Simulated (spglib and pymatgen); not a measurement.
# NaPr₂Se₃ in Immm

Space group Immm (No. 71); a = 4.236 Å, b = 5.999 Å, c = 12.836 Å, α = 90.00°, β = 90.00°, γ = 90.00°

```csv
atom,site,symmetry,x,y,z
Na,2a,mmm,0.0000,0.0000,0.0000
Pr,4i,mm2,0.0000,0.0000,0.3359
Se,2d,mmm,0.0000,0.5000,0.0000
Se,4j,mm2,0.5000,0.0000,0.1668
```

Problem. List all atoms of the conventional cell.

Solution. 12 atoms, in fractional coordinates:

| atom | x | y | z |
|---|---|---|---|
| Na | 0.0000 | 0.0000 | 0.0000 |
| Na | 0.5000 | 0.5000 | 0.5000 |
| Pr | 0.0000 | 0.0000 | 0.3359 |
| Pr | 0.0000 | 0.0000 | 0.6641 |
| Pr | 0.5000 | 0.5000 | 0.1641 |
| Pr | 0.5000 | 0.5000 | 0.8359 |
| Se | 0.0000 | 0.5000 | 0.0000 |
| Se | 0.5000 | 0.0000 | 0.5000 |
| Se | 0.0000 | 0.5000 | 0.3333 |
| Se | 0.0000 | 0.5000 | 0.6667 |
| Se | 0.5000 | 0.0000 | 0.1667 |
| Se | 0.5000 | 0.0000 | 0.8333 |

The structure is the DFT-relaxed one (GGA, GGA+U or r2SCAN) of Materials Project entry mp-1220945. (spglib and pymatgen; tolerance 0.01 Å.)
